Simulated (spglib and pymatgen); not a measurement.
LaSe₂: a form to analyse

Space group P4/nmm, origin choice 1 (No. 129); a = 4.2250 Å, b = 4.2250 Å, c = 8.6949 Å, α = 90.00°, β = 90.00°, γ = 90.00°

```tsv
atom	site	symmetry	x	y	z
La	2c	4mm	0.5000	0.0000	0.2753
Se	2c	4mm	0.0000	0.5000	0.3656
Se	2a	-4m2	0.0000	0.0000	0.0000
```

### Question
Which lines does a powder of this crystal give with Cu Kα1 radiation (λ = 1.54056 Å)?

### Answer
Simulated powder pattern, Cu Kα1, λ = 1.54056 Å (kinematic, ideal powder, no thermal factors, no anomalous dispersion; the 30 strongest lines at most, above 1 %, up to 2θ = 90°):

```json
[
 {"2θ (°)": "20.41", "I/Imax (%)": "7.3", "hkl": "(002)"},
 {"2θ (°)": "23.39", "I/Imax (%)": "35", "hkl": "(101)"},
 {"2θ (°)": "29.46", "I/Imax (%)": "5.4", "hkl": "(102)"},
 {"2θ (°)": "29.88", "I/Imax (%)": "33", "hkl": "(110)"},
 {"2θ (°)": "30.83", "I/Imax (%)": "36", "hkl": "(003)"},
 {"2θ (°)": "31.64", "I/Imax (%)": "75", "hkl": "(111)"},
 {"2θ (°)": "36.46", "I/Imax (%)": "100", "hkl": "(112)"},
 {"2θ (°)": "37.60", "I/Imax (%)": "53", "hkl": "(103)"},
 {"2θ (°)": "41.51", "I/Imax (%)": "4.5", "hkl": "(004)"},
 {"2θ (°)": "42.77", "I/Imax (%)": "58", "hkl": "(200)"},
 {"2θ (°)": "43.47", "I/Imax (%)": "2.9", "hkl": "(113)"},
 {"2θ (°)": "46.97", "I/Imax (%)": "3.8", "hkl": "(104)"},
 {"2θ (°)": "47.83", "I/Imax (%)": "3.2", "hkl": "(202)"},
 {"2θ (°)": "49.31", "I/Imax (%)": "9.5", "hkl": "(211)"},
 {"2θ (°)": "53.64", "I/Imax (%)": "30", "hkl": "(203)"},
 {"2θ (°)": "57.24", "I/Imax (%)": "15", "hkl": "(105)"},
 {"2θ (°)": "58.24", "I/Imax (%)": "29", "hkl": "(213)"},
 {"2θ (°)": "61.12", "I/Imax (%)": "5.6", "hkl": "(204)"},
 {"2θ (°)": "61.66", "I/Imax (%)": "8.6", "hkl": "(115)"},
 {"2θ (°)": "62.08", "I/Imax (%)": "19", "hkl": "(220)"},
 {"2θ (°)": "68.38", "I/Imax (%)": "11", "hkl": "(106)"},
 {"2θ (°)": "70.41", "I/Imax (%)": "5.5", "hkl": "(310)"},
 {"2θ (°)": "70.92", "I/Imax (%)": "13", "hkl": "(223)"},
 {"2θ (°)": "71.37", "I/Imax (%)": "14", "hkl": "(311)"},
 {"2θ (°)": "72.42", "I/Imax (%)": "4.8", "hkl": "(116)"},
 {"2θ (°)": "74.03", "I/Imax (%)": "14", "hkl": "(215)"},
 {"2θ (°)": "74.19", "I/Imax (%)": "25", "hkl": "(312)"},
 {"2θ (°)": "74.90", "I/Imax (%)": "7.0", "hkl": "(303)"},
 {"2θ (°)": "84.11", "I/Imax (%)": "13", "hkl": "(216)"},
 {"2θ (°)": "89.47", "I/Imax (%)": "4.6", "hkl": "(305)"}
]
```

Structure: Materials Project mp-1019091, relaxed with DFT. By spglib and pymatgen, symprec 0.01 Å.
